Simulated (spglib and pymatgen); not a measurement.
## DyGeIr in Pnma

Space group Pnma (No. 62); a = 6.866 Å, b = 4.288 Å, c = 7.569 Å, α = β = γ = 90.00°

| atom | site | symmetry | x | y | z |
|---|---|---|---|---|---|
| Dy | 4c | .m. | 0.0031 | 0.2500 | 0.6925 |
| Ge | 4c | .m. | 0.2930 | 0.2500 | 0.3905 |
| Ir | 4c | .m. | 0.1601 | 0.2500 | 0.0660 |

**Question.** Describe the stacking of atomic layers parallel to (010) and the surface mesh of an ideal cut.

**Answer.** Surface mesh 6.866 Å × 7.569 Å, angle 90.0°, area 51.97 Å². The stacking repeats (up to a lateral shift) every 4.288 Å. Layers (atoms within 0.1 Å grouped), per mesh:

| layer | height (Å) | atoms | gap to next (Å) |
|---|---|---|---|
| 1 | 0.00 | Dy2 Ge2 Ir2 | 2.14 |
| 2 | 2.14 | Dy2 Ge2 Ir2 | 2.14 |

The structure is the DFT-relaxed one (GGA, GGA+U or r2SCAN) of Materials Project entry mp-21323. (spglib and pymatgen; tolerance 0.01 Å.)
